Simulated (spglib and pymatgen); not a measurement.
A powder of Eu2Mo2O7 is cubic.

Simulated powder pattern, Cu Kα, λ = 1.54184 Å (kinematic, ideal powder, no thermal factors, no anomalous dispersion; the 18 strongest lines at most, above 1 %, up to 2θ = 90°):

| 2θ (°) | I/Imax (%) |
|---|---|
| 14.66 | 2.9 |
| 28.27 | 1.8 |
| 29.56 | 100 |
| 34.26 | 34 |
| 37.45 | 6.2 |
| 45.00 | 2.5 |
| 49.24 | 44 |
| 51.65 | 1.6 |
| 58.48 | 43 |
| 61.35 | 11 |
| 72.19 | 6.6 |
| 79.88 | 17 |
| 82.40 | 15 |

Task: Assign Miller indices and find the cell.

Result: With 1/d² = (h² + k² + l²)/a², the values of sin²θ stand in the ratios 3 : 11 : 12 : 16 : 19 : 27 : 32 : 35 : 44 : 48 : 64 : 76 : 80. Centring F, a = b = c = 10.469 Å, α = β = γ = 90.00°. Lines: 14.66° (111), 28.27° (311), 29.56° (222), 34.26° (400), 37.45° (331), 45.00° (511)+(333), 49.24° (440), 51.65° (531), 58.48° (622), 61.35° (444), 72.19° (800), 79.88° (662), 82.40° (840). The structure behind the pattern has space group Fd-3m, origin choice 1 (No. 227); the lines alone need not fix it.

Structure: Materials Project mp-1191878, relaxed with DFT. Worked out with spglib and pymatgen to 0.01 Å.
